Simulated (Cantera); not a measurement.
Input (Python, Cantera) and output of one run.

```python
import numpy as np
import cantera as ct

gas_names = """
    H2 F NH3 LiF NF3 H F2 HF
""".split()
cond_names = """
    Li3N(s) Li(cr) Li(L) LiF(s) LiF(L)
""".split()


# ... load() reads the species with a 1 bar reference pressure and builds the phases ...
species = {s.name: s for s in load("nasa_gas.yaml", gas_names) + load("nasa_condensed.yaml", cond_names)}
# Each term lists the table entries of one substance; the one whose range holds T is used.
reactions = {
    '3 H2(g) + 6 F(g) + 2 Li3N = 2 NH3(g) + 6 LiF(g)':
        [(-3, ['H2']), (-6, ['F']), (-2, ['Li3N(s)']), (2, ['NH3']), (6, ['LiF'])],
    'NF3(g) + 3 Li + 3 H(g) = 3 LiF + NH3(g)':
        [(-1, ['NF3']), (-3, ['Li(cr)', 'Li(L)']), (-3, ['H']), (3, ['LiF(s)', 'LiF(L)']), (1, ['NH3'])],
    '3 F2(g) + Li3N = 3 LiF(g) + NF3(g)':
        [(-3, ['F2']), (-1, ['Li3N(s)']), (3, ['LiF']), (1, ['NF3'])],
    'NH3(g) + 3 LiF = 3 HF(g) + Li3N':
        [(-1, ['NH3']), (-3, ['LiF(s)', 'LiF(L)']), (3, ['HF']), (1, ['Li3N(s)'])],
}


def pick(names, T):
    return next(species[n] for n in names if species[n].thermo.min_temp <= T <= species[n].thermo.max_temp)


results = []
for label, terms in reactions.items():
    print(label)
    print("     T/K   dH/kJ  dS/(J/K)   dG/kJ   log10 K")
    for T in [300, 575, 675, 775, 875, 975]:
        used = [(nu, pick(names, T)) for nu, names in terms]
        dH = sum(nu * s.thermo.h(T) for nu, s in used) / 1e6
        dS = sum(nu * s.thermo.s(T) for nu, s in used) / 1e3
        dG = dH - T * dS / 1e3
        logK = -dG * 1e6 / (ct.gas_constant * T * np.log(10))
        results.append((label, T, dH, dS, dG, logK, [s.name for _, s in used]))
        print(f"{T:8g} {dH:8.1f} {dS:8.1f} {dG:8.1f} {logK:8.2f}")
```

It prints:

```
3 H2(g) + 6 F(g) + 2 Li3N = 2 NH3(g) + 6 LiF(g)
     T/K   dH/kJ  dS/(J/K)   dG/kJ   log10 K
     300  -2284.1    116.6  -2319.1   403.78
     575  -2317.9     37.1  -2339.2   212.50
     675  -2331.1     16.0  -2341.9   181.22
     775  -2345.0     -3.2  -2342.5   157.88
     875  -2360.0    -21.4  -2341.3   139.76
     975  -2375.9    -38.6  -2338.3   125.27
NF3(g) + 3 Li + 3 H(g) = 3 LiF + NH3(g)
     T/K   dH/kJ  dS/(J/K)   dG/kJ   log10 K
     300  -2419.1   -392.6  -2301.3   400.68
     575  -2436.2   -431.6  -2188.0   198.76
     675  -2438.3   -435.0  -2144.7   165.96
     775  -2439.7   -437.0  -2101.1   141.61
     875  -2440.4   -437.8  -2057.3   122.81
     975  -2440.3   -437.7  -2013.5   107.87
3 F2(g) + Li3N = 3 LiF(g) + NF3(g)
     T/K   dH/kJ  dS/(J/K)   dG/kJ   log10 K
     300   -989.6    190.5  -1046.7   182.25
     575   -996.9    173.6  -1096.7    99.62
     675  -1000.5    167.8  -1113.8    86.19
     775  -1004.7    162.0  -1130.2    76.18
     875  -1009.6    156.0  -1146.2    68.42
     975  -1015.2    150.0  -1161.5    62.22
NH3(g) + 3 LiF = 3 HF(g) + Li3N
     T/K   dH/kJ  dS/(J/K)   dG/kJ   log10 K
     300    914.5    284.1    829.3  -144.39
     575    913.5    282.0    751.4   -68.26
     675    912.9    281.0    723.2   -55.97
     775    912.3    280.2    695.2   -46.85
     875    911.8    279.6    667.2   -39.83
     975    911.4    279.1    639.3   -34.25
```

Standard-state values (1 bar) from the NASA 1993 polynomials, evaluated with Cantera. Condensed species are held in their standard states even where they would react or evaporate.
